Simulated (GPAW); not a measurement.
# Screening of a field by 1T-CaClI monolayer

Aim: the dipole that a field along the normal induces in 1T-CaClI monolayer.

Method: GPAW, PAW setups; layer in a repeated cell with vacuum, relaxation of atoms and in-plane cell, in the first sound run; inputs show where later runs differ, in GPAW 26.7.0.

Report form: the programs' logs are mostly left out.

## Step 1: Set-up

The cell holds 3 atoms: 1 I, 1 Ca and 1 Cl. Its edges and angles: a = 4.156 Å, b = 4.156 Å, c = 19.198 Å, α = 90.0°, β = 90.0°, γ = 120.0°. Vacuum lies along c.

## Step 2: Relaxing the atoms

Forces are removed first; all later runs use this geometry.

File run.py:

```python
import json
import numpy as np
from ase import Atoms
from ase.filters import FrechetCellFilter
from ase.optimize import BFGS
from gpaw import GPAW, PW

slab = Atoms(
    ['I', 'Ca', 'Cl'],
    positions=[
        [2.07811, 1.19980, 8.00000],
        [0.00000, 0.00000, 9.93408],
        [-0.00000, 2.39960, 11.19775]],
    cell=[[4.15623, 0.0, 0.0], [-2.07811, 3.5994, 0.0], [0.0, 0.0, 19.1978]],
    pbc=[True, True, True])

slab.calc = GPAW(mode=PW(600), xc='PBE', kpts={'size': (9, 9, 1), 'gamma': True},
                 occupations={'name': 'fermi-dirac', 'width': 0.05}, nbands='160%',
                 convergence={'density': 1e-05}, maxiter=200,
                 symmetry={'tolerance': 1e-3}, txt='slab.txt')
result = {}
# The in-plane cell is free; stress needs a cell that repeats along all three vectors
path = []
opt = BFGS(FrechetCellFilter(slab, mask=[1, 1, 0, 0, 0, 1]), maxstep=0.2)
opt.attach(lambda: path.append((slab.get_potential_energy(), slab.positions.tolist(), slab.get_forces().tolist())))
result['relaxed'] = bool(opt.run(fmax=0.02, steps=45))
result['path'] = path
result['cell'] = slab.cell.tolist()
print('in-plane lattice', slab.cell.cellpar().round(4)[[0, 1, 5]])
energy = slab.get_potential_energy()
fermi = slab.calc.get_fermi_level()
v = slab.calc.get_electrostatic_potential().mean((0, 1)) - fermi
n = slab.calc.get_pseudo_density().mean((0, 1))
L = slab.cell[2, 2]
z = np.arange(len(v)) * L / len(v)
low, high = slab.positions[:, 2].min(), slab.positions[:, 2].max()
below, above = np.interp([low - 5.8, high + 5.8], z, v)
slopes = [np.interp(x, z, np.gradient(v, z)) for x in (low - 5.8, high + 5.8)]
eps = np.array([[slab.calc.get_eigenvalues(k, s) for k in range(len(slab.calc.get_ibz_k_points()))]
                for s in range(slab.calc.get_number_of_spins())]) - fermi
top, bottom = eps[eps < 0].max(), eps[eps > 0].min()
dipole = slab.get_dipole_moment()[2]
print(f'energy {energy:.4f} eV, Fermi level {fermi:.4f} eV, dipole {dipole:.5f} e A')
print(f'potential 5.8 A off the faces, from the Fermi level: lower {below:.4f} eV, upper {above:.4f} eV')
print(f'slope of the potential there: lower {slopes[0]:.5f}, upper {slopes[1]:.5f} eV/A')
print(f'nearest levels on the mesh: {top:.4f} and {bottom:.4f} eV')
print('magnetic moment', round(slab.get_magnetic_moment(), 3))
result.update(energy=energy, fermi=fermi, dipole=dipole, below=below, above=above, slopes=slopes, edges=[top, bottom],
              z=z.tolist(), v=v.tolist(), n=n.tolist(), positions=slab.positions.tolist(),
              forces=slab.get_forces(apply_constraint=False).tolist(), moments=slab.get_magnetic_moments().tolist())
json.dump(result, open('result.json', 'w'))
```

On the command line:

```console
$ OMP_NUM_THREADS=1 OPENBLAS_NUM_THREADS=1 python run.py
```

Elapsed: 6.3 min, on 1 thread of Intel Xeon Platinum 8488C (Sapphire Rapids), shared host; peak memory 0.44 GiB.

Numbers from this step:

| Quantity | Value |
| --- | --- |
| dipole along the normal | 0.05801 e·Å |
| levels nearest the Fermi level on the mesh | -1.829, 2.179 eV from the Fermi level |

Table of electrostatic potential energy of an electron (without an applied field's), less the Fermi level, planar mean by z:

z (Å), electrostatic potential energy of an electron (without an applied field's), less the Fermi level, planar mean (eV) and a bar from the least value:
```
        0        4.6 ##############################
        1        4.7 ##############################
        2        4.7 ##############################
        3        4.7 ##############################
        4        4.8 ##############################
        5        4.8 ##############################
        6        4.7 ##############################
        7        2.6 ##########################
        8      -13.1 
        9       -1.5 ###################
       10       -8.8 #######
       11       -8.8 #######
       12        2.3 ##########################
       13        4.4 #############################
       14        4.5 #############################
       15        4.5 #############################
       16        4.5 ##############################
       17        4.6 ##############################
       18        4.6 ##############################
       19        4.6 ##############################
```

Pseudo valence density, planar mean against z:

z (Å), pseudo valence density, planar mean (e/Å³) and a bar from the least value:
```
     0.00      0.000 
     0.51      0.000 
     1.03      0.000 
     1.54      0.000 
     2.06      0.000 
     2.57      0.000 
     3.09      0.000 
     3.60      0.000 
     4.11      0.000 
     4.63      0.000 
     5.14      0.000 
     5.66      0.002 
     6.17      0.010 #
     6.68      0.044 ##
     7.20      0.161 #########
     7.71      0.210 ###########
     8.23      0.177 ##########
     8.74      0.234 #############
     9.26      0.209 ###########
     9.77      0.553 ##############################
    10.28      0.420 #######################
    10.80      0.336 ##################
    11.31      0.290 ################
    11.83      0.185 ##########
    12.34      0.041 ##
    12.86      0.007 
    13.37      0.001 
    13.88      0.000 
    14.40      0.000 
    14.91      0.000 
    15.43      0.000 
    15.94      0.000 
    16.46      0.000 
    16.97      0.000 
    17.48      0.000 
    18.00      0.000 
    18.51      0.000 
    19.03      0.000
```

The relaxation lowered the energy of the cell by 0.0761 eV (energies extrapolated to zero smearing; the optimiser's log prints free energies). The largest force left on a free atom is 0.017 eV/Å.

## Step 3: The slab's potential

With the geometry fixed, the planar mean of the potential gives the vacuum level on each side.

This step: GPAW, PAW setups; slab in vacuum (GPAW 26.7.0).

Edit run.py of step 2 so:

```diff
@@ -3,4 +3,2 @@
 from ase import Atoms
-from ase.filters import FrechetCellFilter
-from ase.optimize import BFGS
 from gpaw import GPAW, PW
@@ -10,21 +8,14 @@
     positions=[
-        [2.07811, 1.19980, 8.00000],
-        [0.00000, 0.00000, 9.93408],
-        [-0.00000, 2.39960, 11.19775]],
-    cell=[[4.15623, 0.0, 0.0], [-2.07811, 3.5994, 0.0], [0.0, 0.0, 19.1978]],
-    pbc=[True, True, True])
+        [2.16216, 1.24833, 8.00000],
+        [0.00000, 0.00000, 9.88640],
+        [-0.00000, 2.49666, 11.16742]],
+    cell=[[4.32434, -0.0, 0.0], [-2.16216, 3.74499, 0.0], [0.0, 0.0, 19.1674]],
+    pbc=[True, True, False])
 
-slab.calc = GPAW(mode=PW(600), xc='PBE', kpts={'size': (9, 9, 1), 'gamma': True},
+slab.calc = GPAW(mode=PW(400), xc='PBE', kpts={'size': (9, 9, 1), 'gamma': True},
                  occupations={'name': 'fermi-dirac', 'width': 0.05}, nbands='160%',
                  convergence={'density': 1e-05}, maxiter=200,
+                 poissonsolver={'dipolelayer': 'xy'},
                  symmetry={'tolerance': 1e-3}, txt='slab.txt')
 result = {}
-# The in-plane cell is free; stress needs a cell that repeats along all three vectors
-path = []
-opt = BFGS(FrechetCellFilter(slab, mask=[1, 1, 0, 0, 0, 1]), maxstep=0.2)
-opt.attach(lambda: path.append((slab.get_potential_energy(), slab.positions.tolist(), slab.get_forces().tolist())))
-result['relaxed'] = bool(opt.run(fmax=0.02, steps=45))
-result['path'] = path
-result['cell'] = slab.cell.tolist()
-print('in-plane lattice', slab.cell.cellpar().round(4)[[0, 1, 5]])
 energy = slab.get_potential_energy()
```

Wall time 20 s (1 thread); peak memory 0.21 GiB.

Numbers from this step:

```
dipole along the normal                    : 0.04483 e·Å
levels nearest the Fermi level on the mesh : -2.257, 1.739 eV from the Fermi level
upper work function                        : 3.954 eV
lower work function                        : 4.453 eV
upper ionisation energy                    : 6.211 eV
```

Electrostatic potential energy of an electron (without an applied field's), less the Fermi level, planar mean against z:

| z (Å) | electrostatic potential energy of an electron (without an applied field's), less the Fermi level, planar mean (eV) |
| --- | --- |
| 0 | 4.20 |
| 1 | 4.45 |
| 2 | 4.45 |
| 3 | 4.45 |
| 4 | 4.45 |
| 5 | 4.45 |
| 6 | 4.33 |
| 7 | 1.96 |
| 8 | -13.6 |
| 9 | -1.98 |
| 10 | -9.17 |
| 11 | -9.60 |
| 12 | 2.01 |
| 13 | 3.88 |
| 14 | 3.95 |
| 15 | 3.95 |
| 16 | 3.95 |
| 17 | 3.95 |
| 18 | 3.95 |
| 19 | 4.08 |

Table of pseudo valence density, planar mean by z:

| z (Å) | pseudo valence density, planar mean (e/Å³) |
| --- | --- |
| 0.00 | 0 |
| 0.64 | 0 |
| 1.28 | 0 |
| 1.92 | 0 |
| 2.56 | 0 |
| 3.19 | 1.0e-6 |
| 3.83 | 8.9e-6 |
| 4.47 | 6.0e-5 |
| 5.32 | 8.1e-4 |
| 5.96 | 0.00560 |
| 6.60 | 0.0375 |
| 7.24 | 0.183 |
| 7.88 | 0.137 |
| 8.52 | 0.264 |
| 9.16 | 0.193 |
| 9.80 | 0.583 |
| 10.44 | 0.344 |
| 11.07 | 0.299 |
| 11.71 | 0.223 |
| 12.35 | 0.0362 |
| 12.99 | 0.00438 |
| 13.63 | 5.5e-4 |
| 14.48 | 3.4e-5 |
| 15.12 | 5.8e-6 |
| 15.76 | 0 |
| 16.40 | 9.0e-7 |
| 17.04 | -6.1e-7 |
| 17.68 | 0 |
| 18.32 | 0 |
| 18.95 | 0 |

The layer is gapped, so the Fermi level lies somewhere inside the gap, set by smearing and numerics, and these work functions are no property of the material; the band edges below the vacuum level are. The potential is flat to 3.5e-5 eV/Å where it is read, so the vacuum is wide enough.

## Step 4: Field on

A uniform field along the normal polarises the slab; the atoms stay fixed, so this is the electronic response alone.

Edit run.py of step 3 so:

```diff
@@ -4,2 +4,3 @@
 from gpaw import GPAW, PW
+from gpaw.external import ConstantElectricField
 
@@ -18,2 +19,3 @@
                  poissonsolver={'dipolelayer': 'xy'},
+                 external=ConstantElectricField(-0.2, [0, 0, 1]),
                  symmetry={'tolerance': 1e-3}, txt='slab.txt')
```

Wall time 49 s (1 thread); peak memory 0.32 GiB.

This step gave:

| Property | Result |
| --- | --- |
| dipole along the normal | -0.03336 e·Å |
| levels nearest the Fermi level on the mesh | -1.730, 2.197 eV from the Fermi level |
| potential below the slab, the applied field's own ramp left out | 4.441 eV from the Fermi level |
| potential above the slab, the applied field's own ramp left out | 4.814 eV from the Fermi level |

The electrostatic potential energy of an electron (without an applied field's), less the Fermi level, planar mean by z:

| z (Å) | electrostatic potential energy of an electron (without an applied field's), less the Fermi level, planar mean (eV) |
| --- | --- |
| 0 | 4.63 |
| 1 | 4.44 |
| 2 | 4.44 |
| 3 | 4.44 |
| 4 | 4.44 |
| 5 | 4.44 |
| 6 | 4.33 |
| 7 | 2.02 |
| 8 | -13.4 |
| 9 | -1.59 |
| 10 | -8.63 |
| 11 | -8.92 |
| 12 | 2.82 |
| 13 | 4.73 |
| 14 | 4.81 |
| 15 | 4.81 |
| 16 | 4.81 |
| 17 | 4.81 |
| 18 | 4.81 |
| 19 | 4.72 |

Force by atom:

| atom | x (eV/Å) | y (eV/Å) | z (eV/Å) | size |
| --- | --- | --- | --- | --- |
| I1 | 0.000 | 0.000 | 0.051 | 0.051 |
| Ca2 | 0.000 | 0.000 | -0.146 | 0.146 |
| Cl3 | 0.000 | 0.000 | 0.095 | 0.095 |

The dipole is now -0.0334 e Å, against 0.045 in the run without a field.

## Step 5: In a field

Edit run.py of step 4 so:

```diff
@@ -19,3 +19,3 @@
                  poissonsolver={'dipolelayer': 'xy'},
-                 external=ConstantElectricField(-0.2, [0, 0, 1]),
+                 external=ConstantElectricField(-0.1, [0, 0, 1]),
                  symmetry={'tolerance': 1e-3}, txt='slab.txt')
```

Wall time 47 s (1 thread); peak memory 0.32 GiB.

Numbers from this step:

| Property | Result |
| --- | --- |
| dipole along the normal | 0.005660 e·Å |
| levels nearest the Fermi level on the mesh | -1.772, 2.190 eV from the Fermi level |
| potential below the slab, the applied field's own ramp left out | 4.668 eV from the Fermi level |
| potential above the slab, the applied field's own ramp left out | 4.605 eV from the Fermi level |

The electrostatic potential energy of an electron (without an applied field's), less the Fermi level, planar mean by z:

| z (Å) | electrostatic potential energy of an electron (without an applied field's), less the Fermi level, planar mean (eV) |
| --- | --- |
| 0.0 | 4.64 |
| 0.5 | 4.67 |
| 1.0 | 4.67 |
| 1.5 | 4.67 |
| 2.0 | 4.67 |
| 2.5 | 4.67 |
| 3.0 | 4.67 |
| 3.5 | 4.67 |
| 4.0 | 4.67 |
| 4.5 | 4.67 |
| 5.0 | 4.66 |
| 5.5 | 4.64 |
| 6.0 | 4.55 |
| 6.5 | 4.12 |
| 7.0 | 2.21 |
| 7.5 | -4.74 |
| 8.0 | -13.3 |
| 8.5 | -6.02 |
| 9.0 | -1.56 |
| 9.5 | -5.35 |
| 10.0 | -8.68 |
| 10.5 | -4.52 |
| 11.0 | -9.04 |
| 11.5 | -4.24 |
| 12.0 | 2.64 |
| 12.5 | 4.22 |
| 13.0 | 4.53 |
| 13.5 | 4.59 |
| 14.0 | 4.60 |
| 14.5 | 4.60 |
| 15.0 | 4.60 |
| 15.5 | 4.60 |
| 16.0 | 4.60 |
| 16.5 | 4.60 |
| 17.0 | 4.60 |
| 17.5 | 4.60 |
| 18.0 | 4.60 |
| 18.5 | 4.60 |
| 19.0 | 4.62 |

Force by atom:

| atom | x (eV/Å) | y (eV/Å) | z (eV/Å) | size |
| --- | --- | --- | --- | --- |
| I1 | 0.0000 | 0.0000 | 0.0301 | 0.0301 |
| Ca2 | 0.0000 | 0.0000 | -0.0913 | 0.0913 |
| Cl3 | 0.0000 | 0.0000 | 0.0610 | 0.0610 |

The dipole is now 0.00566 e Å, against 0.045 in the run without a field.

## Step 6: In a field

Edit run.py of step 5 so:

```diff
@@ -19,3 +19,3 @@
                  poissonsolver={'dipolelayer': 'xy'},
-                 external=ConstantElectricField(-0.1, [0, 0, 1]),
+                 external=ConstantElectricField(-0.05, [0, 0, 1]),
                  symmetry={'tolerance': 1e-3}, txt='slab.txt')
```

Wall time 50 s (1 thread); peak memory 0.32 GiB.

The electrostatic potential energy of an electron (without an applied field's), less the Fermi level, planar mean by z:

| z (Å) | electrostatic potential energy of an electron (without an applied field's), less the Fermi level, planar mean (eV) |
| --- | --- |
| 0.0 | 4.64 |
| 0.5 | 4.79 |
| 1.0 | 4.79 |
| 1.5 | 4.79 |
| 2.0 | 4.79 |
| 2.5 | 4.79 |
| 3.0 | 4.79 |
| 3.5 | 4.79 |
| 4.0 | 4.79 |
| 4.5 | 4.78 |
| 5.0 | 4.78 |
| 5.5 | 4.76 |
| 6.0 | 4.66 |
| 6.5 | 4.23 |
| 7.0 | 2.31 |
| 7.5 | -4.66 |
| 8.0 | -13.2 |
| 8.5 | -5.99 |
| 9.0 | -1.55 |
| 9.5 | -5.35 |
| 10.0 | -8.70 |
| 10.5 | -4.56 |
| 11.0 | -9.10 |
| 11.5 | -4.31 |
| 12.0 | 2.55 |
| 12.5 | 4.12 |
| 13.0 | 4.43 |
| 13.5 | 4.49 |
| 14.0 | 4.50 |
| 14.5 | 4.50 |
| 15.0 | 4.50 |
| 15.5 | 4.50 |
| 16.0 | 4.50 |
| 16.5 | 4.50 |
| 17.0 | 4.50 |
| 17.5 | 4.50 |
| 18.0 | 4.50 |
| 18.5 | 4.50 |
| 19.0 | 4.58 |

## Step 7: In a field

Edit run.py of step 6 so:

```diff
@@ -19,3 +19,3 @@
                  poissonsolver={'dipolelayer': 'xy'},
-                 external=ConstantElectricField(-0.05, [0, 0, 1]),
+                 external=ConstantElectricField(0.05, [0, 0, 1]),
                  symmetry={'tolerance': 1e-3}, txt='slab.txt')
```

The job ended after 47 s (1 thread; peak memory 0.32 GiB).

Electrostatic potential energy of an electron (without an applied field's), less the Fermi level, planar mean against z:

| z (Å) | electrostatic potential energy of an electron (without an applied field's), less the Fermi level, planar mean (eV) |
| --- | --- |
| 0 | 4.67 |
| 1 | 5.03 |
| 2 | 5.03 |
| 3 | 5.03 |
| 4 | 5.03 |
| 5 | 5.02 |
| 6 | 4.90 |
| 7 | 2.51 |
| 8 | -13.1 |
| 9 | -1.51 |
| 10 | -8.73 |
| 11 | -9.20 |
| 12 | 2.38 |
| 13 | 4.24 |
| 14 | 4.31 |
| 15 | 4.31 |
| 16 | 4.31 |
| 17 | 4.31 |
| 18 | 4.31 |
| 19 | 4.50 |

## Step 8: Field on

Edit run.py of step 7 so:

```diff
@@ -19,3 +19,3 @@
                  poissonsolver={'dipolelayer': 'xy'},
-                 external=ConstantElectricField(0.05, [0, 0, 1]),
+                 external=ConstantElectricField(0.1, [0, 0, 1]),
                  symmetry={'tolerance': 1e-3}, txt='slab.txt')
```

Run time: 56 s. Hardware: 1 thread; peak memory 0.32 GiB.

Table of electrostatic potential energy of an electron (without an applied field's), less the Fermi level, planar mean by z:

| z (Å) | electrostatic potential energy of an electron (without an applied field's), less the Fermi level, planar mean (eV) |
| --- | --- |
| 0.0 | 4.69 |
| 0.5 | 5.16 |
| 1.0 | 5.16 |
| 1.5 | 5.16 |
| 2.0 | 5.16 |
| 2.5 | 5.16 |
| 3.0 | 5.16 |
| 3.5 | 5.16 |
| 4.0 | 5.16 |
| 4.5 | 5.16 |
| 5.0 | 5.15 |
| 5.5 | 5.13 |
| 6.0 | 5.03 |
| 6.5 | 4.58 |
| 7.0 | 2.62 |
| 7.5 | -4.39 |
| 8.0 | -13.0 |
| 8.5 | -5.86 |
| 9.0 | -1.48 |
| 9.5 | -5.34 |
| 10.0 | -8.74 |
| 10.5 | -4.65 |
| 11.0 | -9.25 |
| 11.5 | -4.52 |
| 12.0 | 2.30 |
| 12.5 | 3.85 |
| 13.0 | 4.15 |
| 13.5 | 4.21 |
| 14.0 | 4.22 |
| 14.5 | 4.22 |
| 15.0 | 4.22 |
| 15.5 | 4.22 |
| 16.0 | 4.22 |
| 16.5 | 4.22 |
| 17.0 | 4.22 |
| 17.5 | 4.22 |
| 18.0 | 4.22 |
| 18.5 | 4.22 |
| 19.0 | 4.47 |

The dipole is now 0.0837 e Å, against 0.045 in the run without a field.

## Step 9: In a field

Edit run.py of step 8 so:

```diff
@@ -19,3 +19,3 @@
                  poissonsolver={'dipolelayer': 'xy'},
-                 external=ConstantElectricField(0.1, [0, 0, 1]),
+                 external=ConstantElectricField(0.2, [0, 0, 1]),
                  symmetry={'tolerance': 1e-3}, txt='slab.txt')
```

Wall time 42 s (1 thread); peak memory 0.32 GiB.

The dipole is now 0.123 e Å, against 0.045 in the run without a field.

## Step 10: In a field

Edit run.py of step 9 so:

```diff
@@ -19,3 +19,3 @@
                  poissonsolver={'dipolelayer': 'xy'},
-                 external=ConstantElectricField(0.2, [0, 0, 1]),
+                 external=ConstantElectricField(0.3, [0, 0, 1]),
                  symmetry={'tolerance': 1e-3}, txt='slab.txt')
```

It took 42 s on 1 thread; peak memory 0.32 GiB.

The electrostatic potential energy of an electron (without an applied field's), less the Fermi level, planar mean by z:

| z (Å) | electrostatic potential energy of an electron (without an applied field's), less the Fermi level, planar mean (eV) |
| --- | --- |
| 0 | 4.82 |
| 1 | 5.73 |
| 2 | 5.73 |
| 3 | 5.72 |
| 4 | 5.72 |
| 5 | 5.72 |
| 6 | 5.58 |
| 7 | 3.12 |
| 8 | -12.7 |
| 9 | -1.33 |
| 10 | -8.73 |
| 11 | -9.38 |
| 12 | 2.05 |
| 13 | 3.85 |
| 14 | 3.91 |
| 15 | 3.92 |
| 16 | 3.92 |
| 17 | 3.92 |
| 18 | 3.92 |
| 19 | 4.39 |

The dipole is now 0.162 e Å, against 0.045 in the run without a field.

## Step 11: The series

The members are put on one axis.

This step: induced dipole against applied field (GPAW 26.7.0).

Table of dipole along the normal by field:

| field (V/Å) | dipole along the normal (e·Å) |
| --- | --- |
| -0.200 | -0.0334 |
| -0.100 | 0.00566 |
| -0.050 | 0.0252 |
| 0.000 | 0.0448 |
| 0.050 | 0.0642 |
| 0.100 | 0.0837 |
| 0.200 | 0.123 |
| 0.300 | 0.162 |

## Step 12: Outcome

```
work function, upper and lower face (Fermi level placed in the gap by the smearing) : 3.954 and 4.453 eV
ionisation energy from the upper face (highest filled level on the mesh)            : 6.21 eV
electron affinity from the upper face (lowest empty Kohn-Sham level on the mesh)    : 2.21 eV
dipole along the normal                                                             : 0.0448 e Å
induced dipole per field                                                            : 0.390 e Å per V/Å
out-of-plane polarisability per area, α/(ε0 A)                                      : 4.36 Å
```

**Reading.** The field induces 0.390 e Å per V/Å, a polarisable thickness α/(ε0 A) of 4.36 Å beside 3.17 Å between the outermost nuclei. A perfect conductor would give the distance between its two image planes; a dielectric of thickness t gives t(1 - 1/ε). The two faces differ by 0.50 eV, the step that the slab's dipole makes (e p/(ε0 A) gives 0.50 eV), so the dipole layer is needed. The levels nearest the Fermi level on the mesh lie 4.00 eV apart, so the slab is gapped there: the smearing puts the Fermi level inside the gap, and from either face the ionisation energy is the work function plus 2.3 eV. Both are Kohn-Sham levels on the mesh, and semilocal gaps are too small, so the affinity tends to come out too large and the ionisation energy too small. The induced dipole is linear in the field over this range. The starting lattice was a guess from atomic radii; the relaxation moved it by 4 %. With elements this heavy, spin-orbit coupling can move band edges by tenths of an eV. The relaxation of atoms and cell ran in a fully periodic cell without the dipole layer, so the atoms of this polar layer felt a small spurious field. The layer's cell and atoms come from the relaxation; spin-orbit coupling and temperature are left out.

[Logs are printed without paths, hosts, clocks, repeated set-up lines and the standing remarks that a program may print on its own settings, such as how far it seeks lower states.]

[Hosts, paths, dates, database ids (printed as entryN), source tags and the programs' standing remarks are cut or masked in the printed files.]
